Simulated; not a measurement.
Breaking a bond: NH, triplet.

ROCCSDT(Q) = CCSDT(Q)/B on ROHF/aug-cc-pVDZ, frozen core; MRCISD+Q = unnamed code with FIC MRCISD+Q on CASSCF(6,5)/aug-cc-pVDZ, frozen core; UKS-PBE = unrestricted PBE/aug-cc-pVDZ.

Total energies in hartree (comparable only within one method and basis):

```tsv
R / Å	ROCCSDT(Q)	MRCISD+Q	UKS-PBE
0.83	-55.05126	-55.05152	-55.10422
0.88	-55.07718	-55.07742	-55.13016
0.93	-55.09331	-55.09352	-55.14644
0.99	-55.10336	-55.10354	-55.15679
1.00	-55.10427	-55.10444	-55.15776
1.04	-55.10618	-55.10633	-55.15993
1.08	-55.10581	-55.10594	-55.15983
1.09	-55.10543	-55.10555	-55.15952
1.16	-55.10029	-55.10038	-55.15480
1.19	-55.09708	-55.09715	-55.15172
1.28	-55.08529	-55.08532	-55.14010
1.40	-55.06736	-55.06737	-55.12163
1.55	-55.04557	-55.04561	-55.09766
1.71	-55.02608	-55.02623	-55.07424
1.89	-55.01015	-55.01047	-55.05374
2.09	—	-54.99974	-55.03952
2.27	—	-54.99440	-55.03228
2.56	—	-54.99041	-55.02645
2.84	—	-54.98891	-55.02399
3.13	—	-54.98826	-55.02283
3.62	—	-54.98787	-55.02212
4.14	—	-54.98774	-55.02192
```

Dashes: no converged value, or the column stops at the first point that the program doubted or that broke a chosen test of continuity, which isn't proof of a fault.

The T1 diagnostic of CCSD on the restricted reference of ROCCSDT(Q) exceeds 0.045 at 1.71 to 2.27 Å. The unrestricted determinant behind UKS-PBE is spin-contaminated at 1.71 to 4.14 Å (<S²> up to 3.0, against 2.00 for a pure triplet).
